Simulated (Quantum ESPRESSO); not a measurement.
# 1T-HfSSe, 1 layer: a series in biaxial strain, part 4 of 8

Wanted: a table for 1T-HfSSe, 1 layer against biaxial strain, and what can be fitted to it.

Quantum ESPRESSO 7.5; plane-wave DFT, PBE, GBRV ultrasoft pseudopotentials.

So far. Step 2 (Relaxing cell and ions of the reference):  The last row is no step: it is a fresh SCF in the final cell with a new plane-wave basis, +0 meV from the row before. Step 3 (Relaxing the ions, -4 %): The relaxation lowers the energy by 18 meV an atom.

**6. Band structure, -4 %**

Bands along a path place the edges.

The input, m0.bands.in:

```
&control
  prefix = 'm0.bands'
  outdir = './out'
  pseudo_dir = './pseudo'
  calculation = 'bands'
  tefield = .true.
  dipfield = .true.
/
&system
  ibrav = 0
  nat = 3
  ntyp = 3
  ecutwfc = 40
  ecutrho = 200
  occupations = 'smearing'
  smearing = 'fd'
  degauss = 0.002
  edir = 3
  emaxpos = 0.97
  eopreg = 0.04
  eamp = 0.0
  nbnd = 18
/
&electrons
  conv_thr = 1e-07
  mixing_beta = 0.4
  electron_maxstep = 120
  mixing_mode = 'plain'
/
ATOMIC_SPECIES
  Se  78.9710  se_pbe_v1.uspp.F.UPF
  Hf  178.4900  hf_pbe_v1.uspp.F.UPF
  S   32.0600  s_pbe_v1.4.uspp.F.UPF
CELL_PARAMETERS angstrom
  3.56508485568000 0.00000000000000 0.00000000000000
  -1.78254242784000 3.08745405120000 0.00000000000000
  0.00000000000000 0.00000000000000 18.36212157500000
ATOMIC_POSITIONS crystal
  Se  0.666666666700 0.333333333300 0.414588349200
  Hf  0.000000000000 0.000000000000 0.506312069800
  S   0.333333333300 0.666666666700 0.585708400700
K_POINTS crystal_b
4
  0.0000000000 0.0000000000 0.0000000000 12
  0.5000000000 0.0000000000 0.0000000000 12
  0.3333333333 0.3333333333 0.0000000000 12
  0.0000000000 0.0000000000 0.0000000000 1
```

Started as:

```console
$ cp -r out/m0.scf.save out/m0.bands.save
$ cp out/m0.scf.xml out/m0.bands.xml
$ OMP_NUM_THREADS=1 mpirun -n 4 pw.x -nk 4 -in m0.bands.in > m0.bands.out
```

Log:

```text
[banner, memory and clock lines left out]
Program PWSCF v.7.5 starts

          URL

     Presently no symmetry can be used with electric field

     Atomic positions and unit cell read from directory:
     ./out/m0.bands.save/

     G-vector sticks info

     bravais-lattice index     =            0
     lattice parameter (alat)  =       6.7370  a.u.
     unit-cell volume          =    1363.9229 (a.u.)^3
     number of atoms/cell      =            3
     number of atomic types    =            3
     number of electrons       =        24.00
     number of Kohn-Sham states=           18
     kinetic-energy cutoff     =      40.0000  Ry
     charge density cutoff     =     200.0000  Ry
     Exchange-correlation=  SLA  PW   PBX  PBC
                           (   1   4   3   4   0   0   0)

     celldm(1)=   6.737034  celldm(2)=   0.000000  celldm(3)=   0.000000
     celldm(4)=   0.000000  celldm(5)=   0.000000  celldm(6)=   0.000000

     crystal axes: (cart. coord. in units of alat)
               a(1) = (   1.000000   0.000000   0.000000 )
               a(2) = (  -0.500000   0.866025   0.000000 )
               a(3) = (   0.000000   0.000000   5.150543 )

     reciprocal axes: (cart. coord. in units 2 pi/alat)
               b(1) = (  1.000000  0.577350 -0.000000 )
               b(2) = (  0.000000  1.154701  0.000000 )
               b(3) = (  0.000000 -0.000000  0.194154 )

     PseudoPot. # 1 for Se read from file:
     ./pseudo/se_pbe_v1.uspp.F.UPF
     Pseudo is Ultrasoft + core correction, Zval =  6.0
     Generated by new atomic code, or converted to UPF format
     Using radial grid of  877 points,  6 beta functions with:
                l(1) =   0
                l(2) =   0
                l(3) =   1
                l(4) =   1
                l(5) =   2
                l(6) =   2
     Q(r) pseudized with  8 coefficients,  rinner =    1.300   1.300   1.300
                                                       1.300   1.300

     PseudoPot. # 2 for Hf read from file:
     ./pseudo/hf_pbe_v1.uspp.F.UPF
     Pseudo is Ultrasoft + core correction, Zval = 12.0
     Generated by new atomic code, or converted to UPF format
     Using radial grid of  921 points,  8 beta functions with:
                l(1) =   0
                l(2) =   0
                l(3) =   0
                l(4) =   1
                l(5) =   1
                l(6) =   2
                l(7) =   2
                l(8) =   3
     Q(r) pseudized with  6 coefficients,  rinner =    1.200   1.200   1.200
                                                       1.200   1.200   1.200
                                                       1.200

     PseudoPot. # 3 for S  read from file:
     ./pseudo/s_pbe_v1.4.uspp.F.UPF
     Pseudo is Ultrasoft + core correction, Zval =  6.0
     Generated by new atomic code, or converted to UPF format
     Using radial grid of  907 points,  6 beta functions with:
                l(1) =   0
                l(2) =   0
                l(3) =   1
                l(4) =   1
                l(5) =   2
                l(6) =   2
     Q(r) pseudized with  8 coefficients,  rinner =    1.300   1.300   1.300
                                                       1.300   1.300

     atomic species   valence    mass     pseudopotential
     Se                6.00    78.97100     Se( 1.00)
     Hf               12.00   178.49000     Hf( 1.00)
     S                 6.00    32.06000     S ( 1.00)

     No symmetry found

   Cartesian axes

     site n.     atom                  positions (alat units)
         1        Se     tau(   1) = (   0.5000000   0.2886751   2.1353550  )
         2        Hf     tau(   2) = (   0.0000000   0.0000000   2.6077819  )
         3        S      tau(   3) = (  -0.0000000   0.5773503   3.0167161  )

     number of k points=    37  Fermi-Dirac smearing, width (Ry)=  0.0020
                       cart. coord. in units 2pi/alat
        k(    1) = (   0.0000000   0.0000000   0.0000000), wk =   0.0540541
        k(    2) = (   0.0416667   0.0240563   0.0000000), wk =   0.0540541
        k(    3) = (   0.0833333   0.0481125   0.0000000), wk =   0.0540541
        k(    4) = (   0.1250000   0.0721688   0.0000000), wk =   0.0540541
        k(    5) = (   0.1666667   0.0962250   0.0000000), wk =   0.0540541
        k(    6) = (   0.2083333   0.1202813   0.0000000), wk =   0.0540541
        k(    7) = (   0.2500000   0.1443376   0.0000000), wk =   0.0540541
        k(    8) = (   0.2916667   0.1683938   0.0000000), wk =   0.0540541
        k(    9) = (   0.3333333   0.1924501   0.0000000), wk =   0.0540541
        k(   10) = (   0.3750000   0.2165064   0.0000000), wk =   0.0540541
        k(   11) = (   0.4166667   0.2405626   0.0000000), wk =   0.0540541
        k(   12) = (   0.4583333   0.2646189   0.0000000), wk =   0.0540541
        k(   13) = (   0.5000000   0.2886751   0.0000000), wk =   0.0540541
        k(   14) = (   0.4861111   0.3127314   0.0000000), wk =   0.0540541
        k(   15) = (   0.4722222   0.3367877   0.0000000), wk =   0.0540541
        k(   16) = (   0.4583333   0.3608439   0.0000000), wk =   0.0540541
        k(   17) = (   0.4444444   0.3849002   0.0000000), wk =   0.0540541
        k(   18) = (   0.4305556   0.4089564   0.0000000), wk =   0.0540541
        k(   19) = (   0.4166667   0.4330127   0.0000000), wk =   0.0540541
        k(   20) = (   0.4027778   0.4570690   0.0000000), wk =   0.0540541
        k(   21) = (   0.3888889   0.4811252   0.0000000), wk =   0.0540541
        k(   22) = (   0.3750000   0.5051815   0.0000000), wk =   0.0540541
        k(   23) = (   0.3611111   0.5292377   0.0000000), wk =   0.0540541
        k(   24) = (   0.3472222   0.5532940   0.0000000), wk =   0.0540541
        k(   25) = (   0.3333333   0.5773503   0.0000000), wk =   0.0540541
        k(   26) = (   0.3055556   0.5292377   0.0000000), wk =   0.0540541
        k(   27) = (   0.2777778   0.4811252   0.0000000), wk =   0.0540541
        k(   28) = (   0.2500000   0.4330127   0.0000000), wk =   0.0540541
        k(   29) = (   0.2222222   0.3849002   0.0000000), wk =   0.0540541
        k(   30) = (   0.1944444   0.3367877   0.0000000), wk =   0.0540541
        k(   31) = (   0.1666667   0.2886751   0.0000000), wk =   0.0540541
        k(   32) = (   0.1388889   0.2405626   0.0000000), wk =   0.0540541
        k(   33) = (   0.1111111   0.1924501   0.0000000), wk =   0.0540541
        k(   34) = (   0.0833333   0.1443376   0.0000000), wk =   0.0540541
        k(   35) = (   0.0555556   0.0962250   0.0000000), wk =   0.0540541
        k(   36) = (   0.0277778   0.0481125   0.0000000), wk =   0.0540541
[...]
3.6801   4.0674

          k = 0.1250 0.0722 0.0000 (  5813 PWs)   bands (ev):

   -63.2098 -31.8811 -31.8195 -31.7931 -14.2758 -13.2349  -5.5649  -4.1688
    -3.5809  -2.2611  -1.9135  -1.2526   0.6108   1.3044   1.4296   3.4441
     3.6930   4.1615

          k = 0.1667 0.0962 0.0000 (  5832 PWs)   bands (ev):

   -63.2090 -31.8764 -31.8433 -31.7985 -14.1411 -13.2175  -5.4068  -4.3964
    -3.5487  -2.6758  -2.0079  -1.4609   0.4503   1.5752   1.6217   3.3377
     3.9060   4.1735

          k = 0.2083 0.1203 0.0000 (  5832 PWs)   bands (ev):

   -63.2079 -31.8744 -31.8673 -31.8048 -13.9803 -13.1949  -5.2401  -4.5846
    -3.5257  -3.2326  -2.0201  -1.6377   0.2602   1.8079   1.8309   3.3733
     4.1642   4.2237

          k = 0.2500 0.1443 0.0000 (  5812 PWs)   bands (ev):

   -63.2068 -31.9013 -31.8636 -31.8115 -13.8045 -13.1652  -5.1496  -4.6766
    -3.7242  -3.5204  -2.1077  -1.7712   0.0658   1.9998   2.0654   3.5541
     4.3106   4.4674

          k = 0.2917 0.1684 0.0000 (  5836 PWs)   bands (ev):

   -63.2057 -31.9307 -31.8575 -31.8183 -13.6304 -13.1230  -5.2549  -4.6417
    -4.0420  -3.5358  -2.2661  -1.8597  -0.1076   2.2088   2.2826   3.8521
     4.4205   4.8129

          k = 0.3333 0.1925 0.0000 (  5846 PWs)   bands (ev):

   -63.2047 -31.9578 -31.8518 -31.8246 -13.4818 -13.0583  -5.5012  -4.6522
    -4.0735  -3.5679  -2.4608  -1.9101  -0.2461   2.4405   2.4882   4.2331
     4.5345   5.1103

          k = 0.3750 0.2165 0.0000 (  5840 PWs)   bands (ev):

   -63.2039 -31.9810 -31.8467 -31.8299 -13.3805 -12.9652  -5.7914  -4.6835
    -3.9655  -3.6074  -2.6390  -1.9340  -0.3489   2.6806   2.6925   4.6355
     4.6559   4.8897

          k = 0.4167 0.2406 0.0000 (  5840 PWs)   bands (ev):

   -63.2032 -31.9988 -31.8429 -31.8340 -13.3250 -12.8631  -6.0463  -4.6707
    -3.8977  -3.6438  -2.7465  -1.9429  -0.4202   2.8463   2.9499   4.5599
     4.7121   5.0910

          k = 0.4583 0.2646 0.0000 (  5848 PWs)   bands (ev):

   -63.2028 -32.0099 -31.8405 -31.8366 -13.2990 -12.7856  -6.2165  -4.6327
    -3.9041  -3.6690  -2.7751  -1.9451  -0.4631   2.9621   3.1718   4.3645
     4.7590   4.7956

          k = 0.5000 0.2887 0.0000 (  5838 PWs)   bands (ev):

   -63.2026 -32.0137 -31.8397 -31.8374 -13.2913 -12.7570  -6.2760  -4.6114
    -3.9216  -3.6780  -2.7742  -1.9454  -0.4776   3.0042   3.2686   4.3011
     4.6614   4.7747

          k = 0.4861 0.3127 0.0000 (  5846 PWs)   bands (ev):

   -63.2026 -32.0131 -31.8396 -31.8385 -13.2875 -12.7577  -6.2662  -4.6151
    -3.9180  -3.6830  -2.7730  -2.0111  -0.4225   2.9846   3.2541   4.3298
     4.6257   4.8102

          k = 0.4722 0.3368 0.0000 (  5848 PWs)   bands (ev):

   -63.2026 -32.0115 -31.8419 -31.8393 -13.2760 -12.7596  -6.2367  -4.6261
    -3.9084  -3.6957  -2.7717  -2.1819  -0.2814   2.9337   3.2105   4.4064
     4.5335   4.9139

          k = 0.4583 0.3608 0.0000 (  5854 PWs)   bands (ev):

   -63.2025 -32.0087 -31.8473 -31.8390 -13.2576 -12.7628  -6.1880  -4.6444
    -3.8968  -3.7090  -2.7777  -2.4093  -0.0954   2.8668   3.1378   4.4060
     4.5185   5.0796

          k = 0.4444 0.3849 0.0000 (  5852 PWs)   bands (ev):

   -63.2024 -32.0048 -31.8546 -31.8384 -13.2329 -12.7670  -6.1208  -4.6699
    -3.8921  -3.7121  -2.8147  -2.6400   0.1090   2.7959   3.0381   4.2797
     4.6386   5.2964

          k = 0.4306 0.4090 0.0000 (  5848 PWs)   bands (ev):

   -63.2023 -32.0000 -31.8635 -31.8378 -13.2033 -12.7721  -6.0360  -4.7015
    -3.9066  -3.6955  -2.9766  -2.7590   0.3196   2.7250   2.9153   4.1686
     4.7588   5.5505

          k = 0.4167 0.4330 0.0000 (  5840 PWs)   bands (ev):

   -63.2021 -31.9941 -31.8738 -31.8371 -13.1704 -12.7776  -5.9349  -4.7377
    -3.9522  -3.6592  -3.1941  -2.8126   0.5323   2.6507   2.7759   4.0899
     4.8638   5.8291

          k = 0.4028 0.4571 0.0000 (  5836 PWs)   bands (ev):

   -63.2020 -31.9874 -31.8851 -31.8363 -13.1362 -12.7831  -5.8190  -4.7764
    -4.0450  -3.6095  -3.3660  -2.8713   0.7466   2.5630   2.6305   4.0557
     4.9389   6.0997

          k = 0.3889 0.4811 0.0000 (  5839 PWs)   bands (ev):

   -63.2019 -31.9799 -31.8971 -31.8356 -13.1033 -12.7877  -5.6905  -4.8164
    -4.1926  -3.5526  -3.4641  -2.9421   0.9634   2.4388   2.5046   4.0719
     4.9702   6.1171

          k = 0.3750 0.5052 0.0000 (  5847 PWs)   bands (ev):

   -63.2017 -31.9717 -31.9093 -31.8350 -13.0745 -12.7908  -5.5522  -4.8589
    -4.3707  -3.5086  -3.4851  -3.0227   1.1831   2.2878   2.3951   4.1376
     4.9463   6.0749

          k = 0.3611 0.5292 0.0000 (  5837 PWs)   bands (ev):

   -63.2016 -31.9630 -31.9212 -31.8345 -13.0525 -12.7917  -5.4082  -4.9119
    -4.5378  -3.5092  -3.4271  -3.1076   1.4032   2.1395   2.2843   4.2465
     4.8634   6.0359

          k = 0.3472 0.5533 0.0000 (  5829 PWs)   bands (ev):

   -63.2016 -31.9538 -31.9324 -31.8341 -13.0391 -12.7907  -5.2667  -4.9919
    -4.6508  -3.5001  -3.3690  -3.1871   1.6087   2.0150   2.1758   4.3889
     4.7307   6.0139

          k = 0.3333 0.5774 0.0000 (  5817 PWs)   bands (ev):

   -63.2016 -31.9469 -31.9400 -31.8339 -13.0348 -12.7897  -5.1721  -5.0682
    -4.6872  -3.4940  -3.3358  -3.2301   1.7127   1.9732   2.1035   4.5279
     4.5929   6.0079

          k = 0.3056 0.5292 0.0000 (  5823 PWs)   bands (ev):

   -63.2017 -31.9606 -31.9228 -31.8345 -13.0491 -12.8004  -5.3565  -4.9344
    -4.5644  -3.5273  -3.4003  -3.1155   1.5508   1.8277   2.4471   4.1993
     4.9283   6.0211

          k = 0.2778 0.4811 0.0000 (  5811 PWs)   bands (ev):

   -63.2020 -31.9698 -31.9023 -31.8364 -13.0855 -12.8464  -5.4781  -4.8660
    -4.3175  -3.5495  -3.4888  -2.9292   1.3534   1.6637   2.8615   3.9070
     5.2279   6.0533

          k = 0.2500 0.4330 0.0000 (  5817 PWs)   bands (ev):

   -63.2026 -31.9701 -31.8822 -31.8396 -13.1442 -12.9313  -5.4668  -4.8261
    -4.1065  -3.6518  -3.4182  -2.7109   1.1654   1.5360   3.0961   3.7565
     5.2744   6.0826

          k = 0.2222 0.3849 0.0000 (  5799 PWs)   bands (ev):

   -63.2035 -31.9610 -31.8634 -31.8439 -13.2470 -13.0263  -5.3374  -4.7876
    -4.0188  -3.7542  -3.1892  -2.4762   0.9955   1.4211   3.1334   3.6456
     5.0240   5.7210

          k = 0.1944 0.3368 0.0000 (  5803 PWs)   bands (ev):

   -63.2046 -31.9432 -31.8531 -31.8428 -13.4144 -13.0951  -5.1481  -4.7352
    -4.1259  -3.6337  -2.9177  -2.2460   0.8683   1.3084   3.0237   3.5328
     4.6172   5.2347

          k = 0.1667 0.2887 0.0000 (  5831 PWs)   bands (ev):

   -63.2058 -31.9184 -31.8585 -31.8287 -13.6222 -13.1415  -4.9986  -4.7501
    -4.0686  -3.4538  -2.6320  -2.0474   0.8039   1.2128   2.7215   3.5695
     4.1806   4.7876

          k = 0.1389 0.2406 0.0000 (  5821 PWs)   bands (ev):

   -63.2071 -31.8891 -31.8654 -31.8156 -13.8390 -13.1768  -5.0708  -4.7037
    -3.7938  -3.2345  -2.3307  -1.9027   0.7987   1.1494   2.3534   3.6782
     3.8061   4.3998

          k = 0.1111 0.1925 0.0000 (  5819 PWs)   bands (ev):

   -63.2083 -31.8729 -31.8578 -31.8047 -14.0427 -13.2051  -5.2869  -4.5155
    -3.6153  -2.8355  -2.0774  -1.7642   0.8236   1.1053   1.9954   3.5275
     3.8248   4.0885

          k = 0.0833 0.1443 0.0000 (  5817 PWs)   bands (ev):

   -63.2094 -31.8790 -31.8292 -31.7962 -14.2169 -13.2276  -5.4930  -4.2726
    -3.5851  -2.3283  -1.9955  -1.4767   0.8484   1.0343   1.6618   3.4742
     3.7498   4.0234

          k = 0.0556 0.0962 0.0000 (  5823 PWs)   bands (ev):

   -63.2103 -31.8838 -31.8059 -31.7902 -14.3496 -13.2441  -5.6539  -4.0025
    -3.6065  -2.2836  -1.5602  -1.1441   0.8558   0.9183   1.3463   3.5442
     3.6245   4.0972

          k = 0.0278 0.0481 0.0000 (  5825 PWs)   bands (ev):

   -63.2109 -31.8870 -31.7907 -31.7866 -14.4326 -13.2543  -5.7552  -3.7559
    -3.6325  -2.4502  -1.0299  -0.8844   0.7961   0.8227   1.0859   3.3847
     3.8294   4.0342

          k = 0.0000 0.0000 0.0000 (  5853 PWs)   bands (ev):

   -63.2111 -31.8881 -31.7855 -31.7855 -14.4609 -13.2578  -5.7898  -3.6431
    -3.6430  -2.5409  -0.7834  -0.7834   0.7470   0.7470   1.0049   3.3212
     3.8448   4.0226

     XML data file, pseudopotentials, collected wavefunctions

                                        0.00s GPU  (     671 calls)
[key lines of the parts left out:]
Dipole field         -0.0001 Ry au,
```

Wall time 45 s (4 MPI ranks of Arm Neoverse N1, shared host); peak memory 0.46 GiB; 3 min of CPU time.

Numbers from this step:

| Quantity | Value |
| --- | --- |
| conduction bottom, on the run's zero | -0.4776 eV |
| gap by band count | 0.3058 eV |

Band numbers count within the set of bands kept for display. The electronic bands at the labelled points (eV, zero at the highest filled level of the SCF mesh; v1 is the highest filled band, c1 the lowest empty one):

| point | v4 | v3 | v2 | v1 | c1 | c2 | c3 | c4 |
| --- | --- | --- | --- | --- | --- | --- | --- | --- |
| Γ | -2.86 | -1.76 | 0.00 | 0.00 | 1.53 | 1.53 | 1.79 | 4.10 |
| halfway | -2.94 | -2.74 | -1.32 | -0.99 | 0.85 | 2.78 | 2.85 | 4.34 |
| M | -3.14 | -2.89 | -1.99 | -1.16 | 0.31 | 3.79 | 4.05 | 5.08 |
| halfway | -3.17 | -2.88 | -2.41 | -2.03 | 1.32 | 3.43 | 3.56 | 4.87 |
| K | -3.90 | -2.71 | -2.55 | -2.45 | 2.50 | 2.76 | 2.89 | 5.31 |
| halfway | -3.29 | -2.67 | -1.85 | -1.26 | 1.59 | 2.00 | 3.50 | 4.35 |
| Γ | -2.86 | -1.76 | 0.00 | 0.00 | 1.53 | 1.53 | 1.79 | 4.10 |

Along this path the valence top lies at Γ and the conduction bottom at M.

(Part 4 of 8 ends here.)

[Logs are printed without paths, hosts, clocks, repeated set-up lines and the standing remarks that a program may print on its own settings, such as how far it seeks lower states.]

[Hosts, paths, dates, database ids (printed as entryN), source tags and the programs' standing remarks are cut or masked in the printed files.]

[Maps of the electrostatic potential energy from the unnamed code leave out the sawtooth potential of an applied field or a dipole correction, so their vacuum need not be flat; planar profiles and work functions include it.]
